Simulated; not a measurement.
## Stack of 2H-HfCl2 under 2H-MoSSe, shifted by two thirds of the diagonal in a perpendicular field

Wanted: the out-of-plane response of the stack of 2H-HfCl2 under 2H-MoSSe, shifted by two thirds of the diagonal. A positive field points along +c.

Method: plane-wave DFT, PBE-D3(BJ), built-in PAW.

Report form: the programs' logs are mostly left out.

### Step 1. Starting point

The cell holds 6 atoms: 2 Cl, 1 Hf, 1 Se, 1 Mo and 1 S. Cell: a = 3.405 Å, b = 3.405 Å, c = 51.002 Å, α = 90.0°, β = 90.0°, γ = 120.0°. Regions: layer 1: 2H-HfCl2, 3 atoms (2 Cl and 1 Hf); layer 2: 2H-MoSSe, 3 atoms (1 Se, 1 Mo and 1 S). Vacuum lies along c.

### Step 2. Relaxing the slab

The starting cell is a guess, so the in-plane lattice and the atoms are relaxed first, with the slab cut off from its images along the normal.

input.yaml

```yaml
crystal:
  lattice:
    - [3.40535, 0.0, 0.0]
    - [-1.702675, 2.9491196088, 0.0]
    - [0.0, 0.0, 51.001524836]
  atoms:
    - { symbol: Cl, position: [0.3333333333, 0.6666666667, 0.4019487665] }
    - { symbol: Hf, position: [0.0, 0.0, 0.4363443407] }
    - { symbol: Cl, position: [0.3333333333, 0.6666666667, 0.4707399149] }
    - { symbol: Se, position: [0.0, 0.0, 0.5315224113] }
    - { symbol: Mo, position: [0.6666666667, 0.3333333333, 0.566980674] }
    - { symbol: S, position: [0.0, 0.0, 0.5980512335] }
  periodic: [true, true, false]
kpoints:
  mp_grid: { grid: [12, 12, 1] }
hamiltonian:
  xc: pbe
  dispersion: d3bj
scf:
  occupations: { method: fermi_dirac, width: 0.05 }
  convergence: { dr2_threshold: 1.0e-09 }
relax:
  f_tol: 0.004
  max_steps: 90
  cell: {}
output:
  write_potential: true
  write_density: true
  volumetric_format: npy
```

Started as:

```bash
> dft run input.yaml --threads 2 --pin off --max-ram 4096MiB --backend cpu --events-out ev --progress --plain --runs-dir out
```

Run time: 12 min. Hardware: 2 threads of AMD EPYC (Zen 3), shared host; peak memory 0.97 GiB; 21 min of CPU time.

This run has no spin polarisation, although Mo can carry a moment.

Step by step:

| step | energy less that of the first step (eV) | largest force component (eV/Å) | volume (Å³) |
| --- | --- | --- | --- |
| 1 | 0.0000 | 2.0870 | 512.20 |
| 2 | -0.3939 | 1.5922 | 496.66 |
| 3 | -0.5589 | 0.3821 | 459.99 |
| 4 | -0.5817 | 0.1178 | 470.78 |
| 5 | -0.5829 | 0.0711 | 470.64 |
| 6 | -0.5856 | 0.0278 | 470.39 |
| 7 | -0.5857 | 0.0060 | 469.77 |
| 8 | -0.5858 | 0.0017 | 469.97 |
| 9* | -0.5846 | 0.0015 | 469.97 |

Relaxation steps marked * repeat the geometry before them on a plane-wave basis chosen anew for their cell, so energy and pressure can jump there.

Forces are held to the 6 operations that the run works with; a distortion that breaks them can't arise in this run.

| cell as run | before | after | change |
| --- | --- | --- | --- |
| a (Å) | 3.405 | 3.262 | -4.2 % |
| b (Å) | 3.405 | 3.262 | -4.2 % |

The atoms that moved most (Å, along periodic axes as changes of fractional coordinates times the final cell, across vacuum about the mean position):

| atom | dx | dy | dz | length |
| --- | --- | --- | --- | --- |
| S6 | 0.000 | 0.000 | -0.116 | 0.116 |
| Se4 | 0.000 | 0.000 | 0.068 | 0.068 |
| Mo5 | 0.000 | 0.000 | -0.050 | 0.050 |
| Hf2 | 0.000 | 0.000 | 0.035 | 0.035 |
| Cl3 | 0.000 | 0.000 | 0.033 | 0.033 |
| Cl1 | 0.000 | 0.000 | 0.030 | 0.030 |

The relaxed structure:

```xyz
6
Lattice="3.2620 0.0000 0.0000 -1.6310 2.8249 0.0000 0.0000 0.0000 51.0015" Properties=species:S:1:pos:R:3
Cl    0.0000    1.8833   20.5296
Hf    0.0000    0.0000   22.2896
Cl    0.0000    1.8833   24.0416
Se    0.0000    0.0000   27.1763
Mo    1.6310    0.9416   28.8669
S     0.0000    0.0000   30.3855
```

Numbers from this step:

```
energy at zero smearing : -29216.2256 eV
```

The lattice constant a goes from 3.405 to 3.262 Å.

### Step 3. Single point, field 0, start network

A sawtooth potential applies the field, turning back in the middle of the vacuum. With the dipole correction the typed value is the field outside the slab. The induced dipole is small, so the SCF threshold is tight.

The cell differs from the one that the last finished run ended in (c 51.002 → 27.856 Å).

input.yaml

```yaml
crystal:
  lattice:
    - [3.2619588069, 0.0, 0.0]
    - [-1.6309794035, 2.8249391929, 0.0]
    - [0.0, 0.0, 27.8558650351]
  atoms:
    - { symbol: Cl, position: [0.3333333333, 0.6666666667, 0.3230917435] }
    - { symbol: Hf, position: [0.0, 0.0, 0.3862723784] }
    - { symbol: Cl, position: [0.3333333333, 0.6666666667, 0.4491676622] }
    - { symbol: Se, position: [0.0, 0.0, 0.561699639] }
    - { symbol: Mo, position: [0.6666666667, 0.3333333333, 0.6223935308] }
    - { symbol: S, position: [0.0, 0.0, 0.6769082565] }
kpoints:
  mp_grid: { grid: [18, 18, 1] }
  band_path:
    path: [[0, 0, 0], [0.5, 0, 0], [0.33333333, 0.33333333, 0], [0, 0, 0]]
    npoints: 16
hamiltonian:
  xc: pbe
  dispersion: d3bj
scf:
  occupations: { method: fermi_dirac, width: 0.02585 }
  convergence: { dr2_threshold: 1.0e-10 }
efield:
  axis: 3
  dipole_correction: true
  ramp_position: 0.97
  ramp_width: 0.06
  amplitude: 0
output:
  dos: { projected: true, e_range: [-6, 5] }
  write_potential: true
  write_density: true
  volumetric_format: npy
  elf: true
```

The job ended after 96 s (2 threads; peak memory 0.85 GiB).

Numbers from this step:

```
energy at zero smearing            : -29216.2274 eV
dipole along the normal            : -0.05154 e·Å
gap along the path                 : 0.1655 eV
smallest direct gap along the path : 0.1655 eV
step between the vacuum levels     : 1.012 eV
ionisation energy, upper face      : 4.711 eV
electron affinity, upper face      : 4.546 eV
ionisation energy, lower face      : 3.699 eV
gap, the smaller of path and mesh  : 0.1655 eV
```

Running mean over a fixed 2.8 Å (it still follows the layers) of the planar mean; the ramp of the sawtooth is left out. The electron's electrostatic potential energy less the Fermi level by z:

| z (Å) | electron's electrostatic potential energy less the Fermi level (eV) |
| --- | --- |
| 4 | 3.62 |
| 5 | 3.62 |
| 6 | 3.59 |
| 7 | 2.97 |
| 8 | -1.26 |
| 9 | -5.27 |
| 10 | -9.84 |
| 11 | -9.36 |
| 12 | -8.24 |
| 13 | -3.24 |
| 14 | -1.00 |
| 15 | -2.20 |
| 16 | -7.81 |
| 17 | -10.9 |
| 18 | -11.3 |
| 19 | -5.01 |
| 20 | 0.244 |
| 21 | 4.11 |
| 22 | 4.61 |
| 23 | 4.63 |
| 24 | 4.63 |

The density of states has structure finer than the step of the table below, so its rows give means over 0.25 eV, whole bins alone (the curve runs from -6 to 2.08 eV). Peaks (eV: height): -5.700: 7.68, -5.200: 12.8, -4.460: 10.2, -3.220: 8.39, -1.070: 7.65, 0.530: 8.31, 0.620: 14.5.

Table of density of states by energy, zero at the Fermi level of the run, which the smearing sets inside the gap; means over each step:

energy (eV), density of states (states/eV a cell) and a bar:
```
    -5.75        5.9 ######################
    -5.50        5.1 ###################
    -5.25        7.9 ##############################
    -5.00        6.1 #######################
    -4.75        5.1 ###################
    -4.50        6.6 #########################
    -4.25        3.2 ############
    -4.00        1.9 #######
    -3.75        2.0 ########
    -3.50        1.1 ####
    -3.25        4.0 ###############
    -3.00        3.9 ###############
    -2.75        2.8 ##########
    -2.50        2.6 ##########
    -2.25        1.1 ####
    -2.00        3.6 ##############
    -1.75        2.3 #########
    -1.50        2.4 #########
    -1.25        2.3 ########
    -1.00        3.0 ###########
    -0.75        0.7 ###
    -0.50        0.5 ##
    -0.25        0.3 #
     0.00        0.0 
     0.25        0.9 ###
     0.50        5.6 #####################
     0.75        3.4 #############
     1.00        5.2 ####################
     1.25        5.1 ###################
     1.50        3.6 ##############
     1.75        3.9 ###############
```

Projected DOS per atom over height of the atomic layer and energy from the Fermi level. Layers: Cl Hf Cl Se Mo S from below.

Values in states/eV, 22 rows by 6 columns, each cell a mean:
```
0.09 0.87 0.08 0.46 1.07 0.51
0.10 0.84 0.09 0.55 1.44 0.73
0.14 1.02 0.13 0.65 2.38 0.93
0.05 0.40 0.05 0.64 2.32 0.39
0.02 0.17 0.02 0.76 2.53 0.36
0.00 0.01 0.00 0.01 0.16 0.01
0.02 0.31 0.02 0.00 0.00 0.00
0.03 0.54 0.03 0.00 0.00 0.00
0.18 2.28 0.19 0.02 0.04 0.01
0.11 1.36 0.11 0.04 0.46 0.18
0.00 0.01 0.00 0.27 1.57 0.50
0.00 0.00 0.00 0.27 1.49 0.59
0.01 0.02 0.01 1.14 0.49 0.60
0.00 0.01 0.01 1.24 0.91 0.92
0.00 0.01 0.01 1.54 1.05 1.13
0.00 0.00 0.00 0.39 0.51 0.45
0.00 0.00 0.01 0.42 0.91 0.70
0.32 0.06 0.20 1.08 1.54 1.64
1.70 0.31 1.65 0.49 0.51 0.53
1.41 0.25 1.48 1.35 1.36 1.67
1.75 0.37 1.78 0.45 0.38 0.38
1.98 0.44 1.96 0.39 0.44 0.48
```
Columns: height of the atomic layer (Å) from 9 to 18.9 (not evenly spaced); rows upwards: energy from the Fermi level (eV) from -5.96 to 2.05.

The electronic bands at the labelled points (eV, zero at the Fermi level of the run, which the smearing sets inside the gap):

| point | band 35 | band 36 | band 37 | band 38 | band 39 | band 40 | band 41 | band 42 |
| --- | --- | --- | --- | --- | --- | --- | --- | --- |
| Γ | -2.67 | -2.67 | -1.41 | -1.04 | 1.28 | 1.28 | 1.37 | 1.37 |
| halfway | -2.93 | -2.75 | -2.03 | -1.23 | 0.54 | 0.89 | 1.20 | 1.45 |
| M | -3.24 | -2.24 | -2.02 | -1.53 | 0.61 | 1.05 | 2.08 | 2.47 |
| halfway | -3.72 | -3.24 | -1.68 | -0.89 | 0.50 | 1.33 | 1.90 | 2.41 |
| K | -4.27 | -3.48 | -1.44 | -0.08 | 0.08 | 1.44 | 1.85 | 2.16 |
| halfway | -3.24 | -2.54 | -2.01 | -1.05 | 0.31 | 0.80 | 1.07 | 1.22 |
| Γ | -2.67 | -2.67 | -1.41 | -1.04 | 1.28 | 1.28 | 1.37 | 1.37 |

Electrostatic potential energy in the ca plane at fractional y = 1.000, with atoms of Hf and Se and S within 0.2 Å of it. With pseudopotentials it is smooth inside the atoms' cores, unlike the true potential.

Ten even steps from '0' (-32 eV) to '9' (8 eV), each cell a mean:
```
99999999999999999999974000037899999845653788
99999999999999999999886311268899999864345788
99999999999999999998888766788889999988778766
99999999999999999987788888888778999999988754
99999999999999999988788877888788999999888755
99999999999999999998887543578889999986557777
99999999999999999999985100157899999854544788
99999999999999999999973000037899999745763688
```
Columns run along c (16.0 Å, from fractional 0.07 to 0.64 of the cell; values clipped at the 3rd and 97th percentile), rows up along a (3.3 Å). Atoms in or near the plane, at fractional coordinates: Hf at (0.39, 0.00), Se at (0.56, 0.00).

Valence density in the ca plane at fractional y = 1.000, with atoms of Hf and Se and S within 0.2 Å of it. It is the smooth field of the valence electrons, not physical close to the nuclei.

Ten steps, logarithmic in the rise over the least value, from '0' (0 e/Å³) to '9' (34 e/Å³), each cell a mean:
```
00000000000000000000002688631000000136873111
00000000000000000000111355411100000013432111
00000000000000000001111111111111000001111111
00000000000000000011211111111221000000011122
00000000000000000011211111111211000000111122
00000000000000000001111233211110000012221111
00000000000000000000002577521000000124652111
00000000000000000000003799731000000137984211
```
Columns run along c (16.0 Å, from fractional 0.07 to 0.64 of the cell), rows up along a (3.3 Å). Atoms in or near the plane, at fractional coordinates: Hf at (0.39, 0.00), Se at (0.56, 0.00).

ELF in the ca plane at fractional y = 1.000, with atoms of Hf and Se and S within 0.2 Å of it. It is the smooth field of the valence electrons, not physical close to the nuclei.

Ten even steps from '0' (0.00) to '9' (0.93), each cell a mean:
```
68886111000389744663257526998631000000000000
25752134310168877762137888986410000000000000
11211477741025666532223666542100000000000000
32323688862001122212321221100000000000000000
22222588862002344312322343210000000000000000
13431266530047777742125788764200000000000000
47874122100289866763247768998520000000000000
78887210000499722663257305999741000000000000
```
Columns run along c (16.0 Å, from fractional 0.36 to 0.94 of the cell), rows up along a (3.3 Å). Atoms in or near the plane, at fractional coordinates: Hf at (0.39, 0.00), Se at (0.56, 0.00), S at (0.68, 0.00).

The gap is 0.17 eV, with the valence edge 4.71 eV and the conduction edge 4.55 eV under the upper vacuum level. Spin-orbit coupling, left out in this run, matters for the bands of elements this heavy.

### Step 4. Single point, field 0.1 V/Å

Changes to input.yaml since step 3:

```diff
@@ -26,7 +26,6 @@
   dipole_correction: true
-  ramp_position: 0.97
-  ramp_width: 0.06
-  amplitude: 0
+  ramp_position: 0.9551
+  ramp_width: 0.0908
+  amplitude: 0.1
 output:
-  dos: { projected: true, e_range: [-6, 5] }
   write_potential: true
@@ -34,2 +33 @@
   volumetric_format: npy
-  elf: true
```

It took 1.8 min on 2 threads; peak memory 0.84 GiB.

The dipole is 0.00224 e·Å, 0.0538 e·Å from its value without field, and the gap 0.265 eV.

### Step 5. Atoms held, field -0.1 V/Å

Changes to input.yaml since step 4:

```diff
@@ -28,3 +28,3 @@
   ramp_width: 0.0908
-  amplitude: 0.1
+  amplitude: -0.1
 output:
```

Wall time 1.7 min (2 threads); peak memory 0.84 GiB; 3.4 min of CPU time.

The dipole is -0.107 e·Å, -0.0551 e·Å from its value without field, and the gap 0.094 eV.

### Step 6. Response, atoms held

This step: plane-wave DFT, PBE-D3(BJ), built-in PAW; response to a field along the normal, atoms held.

The dipoles give the slope, and the difference of two potentials shows where the field is screened.

This step gave:

```
equivalent conductor thickness p/(ε₀AE) : 10.69 Å
distance between the outer atoms        : 9.856 Å
```

Table of dipole of the cell by applied field:

| applied field (V/Å) | dipole of the cell (e·Å) |
| --- | --- |
| -0.1000 | -0.107 |
| 0.0000 | -0.0515 |
| 0.1000 | 0.00224 |

Local field over the applied field, running mean. From the potentials at -0.1 and 0.1 V/Å; running mean over 2.8 Å. The local field over applied field by z:

| z (Å) | local field over applied field |
| --- | --- |
| 4.5 | 0.999 |
| 5.0 | 0.997 |
| 5.5 | 0.991 |
| 6.0 | 0.974 |
| 6.5 | 0.931 |
| 7.0 | 0.838 |
| 7.5 | 0.699 |
| 8.0 | 0.541 |
| 8.5 | 0.391 |
| 9.0 | 0.265 |
| 9.5 | 0.166 |
| 10.0 | 0.115 |
| 10.5 | 0.100 |
| 11.0 | 0.0938 |
| 11.5 | 0.0851 |
| 12.0 | 0.0967 |
| 12.5 | 0.146 |
| 13.0 | 0.199 |
| 13.5 | 0.235 |
| 14.0 | 0.246 |
| 14.5 | 0.232 |
| 15.0 | 0.185 |
| 15.5 | 0.120 |
| 16.0 | 0.0669 |
| 16.5 | 0.0402 |
| 17.0 | 0.0300 |
| 17.5 | 0.0379 |
| 18.0 | 0.0666 |
| 18.5 | 0.128 |
| 19.0 | 0.238 |
| 19.5 | 0.386 |
| 20.0 | 0.549 |
| 20.5 | 0.705 |
| 21.0 | 0.842 |
| 21.5 | 0.932 |
| 22.0 | 0.974 |
| 22.5 | 0.991 |
| 23.0 | 0.997 |
| 23.5 | 0.999 |

Electrons, planar mean, per unit field. Induced electron density against z:

z (Å), induced electron density (e/Å³ per V/Å) and a bar from the least value:
```
      4.5    0.00000 ###############
      5.0    0.00001 ###############
      5.5    0.00003 ###############
      6.0    0.00010 ###############
      6.5    0.00027 ################
      7.0    0.00073 ##################
      7.5    0.00188 #######################
      8.0    0.00352 ##############################
      8.5    0.00263 ##########################
      9.0    0.00107 ###################
      9.5   -0.00051 ############
     10.0   -0.00054 ############
     10.5    0.00103 ###################
     11.0   -0.00003 ###############
     11.5    0.00015 ###############
     12.0    0.00024 ################
     12.5   -0.00063 ############
     13.0   -0.00153 ########
     13.5   -0.00164 #######
     14.0    0.00011 ###############
     14.5    0.00170 ######################
     15.0    0.00143 #####################
     15.5    0.00063 #################
     16.0    0.00045 #################
     16.5   -0.00036 #############
     17.0   -0.00014 ##############
     17.5    0.00004 ###############
     18.0    0.00023 ################
     18.5   -0.00079 ###########
     19.0   -0.00088 ###########
     19.5   -0.00280 ##
     20.0   -0.00335 
     20.5   -0.00181 #######
     21.0   -0.00074 ###########
     21.5   -0.00027 #############
     22.0   -0.00010 ##############
     22.5   -0.00003 ###############
     23.0   -0.00001 ###############
     23.5    0.00000 ###############
```

The smaller of the gaps on the path and on the k-mesh, counted as 0 under 0.03 eV. Gap against applied field:

| applied field (V/Å) | gap (eV) |
| --- | --- |
| -0.1000 | 0.0944 |
| 0.0000 | 0.166 |
| 0.1000 | 0.265 |

By hand: between -0.1 and 0.1 V/Å the dipole changes by 0.1089 e·Å, a slope of 0.5443 e·Å²/V. A perfect conductor of thickness t has p = ε₀AEt, so t = 180.95 × 0.5443 / 9.215 = 10.69 Å (e/ε₀ = 180.95 V·Å, A in Å²).

The induced dipole is that of a conductor 10.69 Å thick.

### Step 7. Results

```
gap without field                          : 0.166 eV
ionisation energy, upper face              : 4.71 eV
electron affinity, upper face              : 4.55 eV
step between the vacuum levels             : 1.01 eV
equivalent conductor thickness, atoms held : 10.7 Å
```

**Reading.** The induced dipole equals that of a perfect conductor 10.69 Å thick, while the outer atoms lie 9.86 Å apart; an out-of-plane ε follows only once a thickness t is chosen, by 1 − 1/ε = 10.69 Å / t. The two faces differ: the vacuum level above lies 1.01 eV higher than the one below. The gap goes from 0.17 eV to 0.09 eV at -0.1 V/Å. With the field reversed the gap is 0.26 eV at 0.1 V/Å. Semilocal functionals give gaps that are too small, and excitons are not included. Spin-orbit coupling is left out, which matters for the bands of elements this heavy.

[Logs are printed without paths, hosts, clocks, repeated set-up lines and the standing remarks that a program may print on its own settings, such as how far it seeks lower states.]

[Hosts, paths, dates, database ids (printed as entryN), source tags and the programs' standing remarks are cut or masked in the printed files.]

[Maps of the electrostatic potential energy from the program leave out the sawtooth potential of an applied field or a dipole correction, so their vacuum need not be flat; planar profiles and work functions include it.]

[The density of states shown here was stored with 400 of the rows of the run's finer table, so its peaks can read low, often by over a quarter, or be missed, and its means over a window can be off by a tenth or more.]
